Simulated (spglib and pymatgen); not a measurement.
Space group Imma (No. 74); a = 6.2337 Å, b = 8.8733 Å, c = 6.3086 Å, α = β = γ = 90.00°

| atom | site | symmetry | x | y | z |
|---|---|---|---|---|---|
| Ba | 4e | mm2 | 0.0000 | 0.2500 | 0.4891 |
| Tb | 4a | 2/m.. | 0.0000 | 0.0000 | 0.0000 |
| O | 8g | .2. | 0.2500 | 0.0479 | 0.2500 |
| O | 4e | mm2 | 0.0000 | 0.7500 | 0.0828 |

Q: Decompose the zone-centre vibrations into irreducible representations and say which are IR or Raman active.

A: Point group mmm, 10 atoms in the primitive cell, 30 modes. Γ = 3Ag + 2B1g + 3B2g + 4B3g + 2Au + 6B1u + 5B2u + 5B3u. Acoustic: B1u + B2u + B3u. IR active: 5B1u + 4B2u + 4B3u. Raman active: 3Ag + 2B1g + 3B2g + 4B3g. Silent: 2Au. (Labels as in phonopy's character tables, standard setting.)

Coordinates from mp-5735 of the Materials Project (computed, not measured). By spglib and pymatgen, symprec 0.01 Å.
